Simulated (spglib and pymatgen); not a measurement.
Ti11CuP8 in Pbam

Space group Pbam (No. 55); a = 9.406 Å, b = 18.360 Å, c = 3.450 Å, α = β = γ = 90.00°

```tsv
atom	site	symmetry	x	y	z
Ti	4h	..m	0.2683	0.3024	0.5000
Ti	4g	..m	0.1881	0.4326	0.0000
Ti	4g	..m	0.3552	0.0876	0.0000
Ti	4h	..m	0.0981	0.1451	0.5000
Ti	4g	..m	0.0060	0.2720	0.0000
Ti	2a	..2/m	0.0000	0.0000	0.0000
Cu	2d	..2/m	0.0000	0.5000	0.5000
P	4g	..m	0.2440	0.2071	0.0000
P	4h	..m	0.0391	0.3701	0.5000
P	4h	..m	0.2057	0.0206	0.5000
P	4g	..m	0.4140	0.3677	0.0000
```

**Question.** What layers does a cut along (001) meet, and what is the surface unit cell?

**Answer.** Surface mesh 9.406 Å × 18.360 Å, angle 90.0°, area 172.69 Å². The stacking repeats (up to a lateral shift) every 3.450 Å. Layers (atoms within 0.1 Å grouped), per mesh:

```csv
layer,height (Å),atoms,gap to next (Å)
1,0.00,Cu2 P8 Ti8,1.72
2,1.72,P8 Ti14,1.72
```

Structure: Materials Project mp-1208222, relaxed with DFT. Analysis: spglib and pymatgen, 0.01 Å.
